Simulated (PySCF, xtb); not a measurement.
Zn(Me)(SiH3) (CH6SiZn), SMILES [SiH3][Zn][CH3].

GFN2-xTB (xtb) at its own geometry gives an orbital gap of 4.09 eV and a dipole moment of 0.46 D.

Coordinates come from a B3LYP-D3(BJ)/def2-SVP optimisation.

Task: What does ωB97X/def2-TZVPD (PySCF) give? (An estimate is asked for; the answer gives what the named calculation found.)

Result: gap 10.05 eV (levels -9.22 and 0.82 eV), dipole 0.89 D.
